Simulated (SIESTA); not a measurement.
Band structure of NbRu (P1, 2 atoms in the cell).

```
NbRu
1.0
    3.18649     0.00000     0.00000
    0.00000     3.18649     0.00000
    0.00000     0.00000     3.18649
Nb Ru
1 1
Direct
  0.98809   0.01268   0.00951
  0.51191   0.48732   0.49049
```

Method of the run: LDA PW92, numerical atomic orbitals TZP, PseudoDojo LDA standard norm-conserving potentials (rewritten from UPF to PSML) in SIESTA 5.4.2.

Settings: XC.functional = LDA; XC.authors = PW92; potentials = PseudoDojo LDA standard; PAO.BasisSize = TZP; PAO.EnergyShift = 0.01 Ry; MeshCutoff = 400 Ry; kgrid.MonkhorstPack = 8 8 8; OccupationFunction = MP; OccupationMPOrder = 0; ElectronicTemperature = 1578.21 K; MaxSCFIterations = 150; SCF.Mixer.Method = Pulay; SCF.Mixer.Weight = 0.2; SCF.Mixer.History = 6.

The starting cell comes from a database of computed structures (which also holds hypothetical and non-ambient phases and stackings), without a prior relaxation at this level. Its atoms were displaced at random from the sites of space group no. 221. Spin polarisation is off. Values carry the incompleteness of an atom-centred basis.

Levels in eV from the Fermi level, bands 12 to 17:
```json
[
 {"point": "Γ", "12": "-2.29", "13": "-2.20", "14": "-2.20", "15": "0.75", "16": "0.78", "17": "3.27"},
 {"point": "X", "12": "-2.57", "13": "-2.12", "14": "-1.65", "15": "-1.39", "16": "-0.12", "17": "-0.05"},
 {"point": "M", "12": "-3.85", "13": "-0.25", "14": "0.02", "15": "1.00", "16": "1.24", "17": "1.66"},
 {"point": "R", "12": "-2.80", "13": "-2.79", "14": "-2.74", "15": "-0.18", "16": "-0.18", "17": "3.27"}
]
```

Bands cross the Fermi level along this path, so the cell is metallic at this level.

Higher empty bands are left out: an atom-centred basis made for the valence describes them poorly.
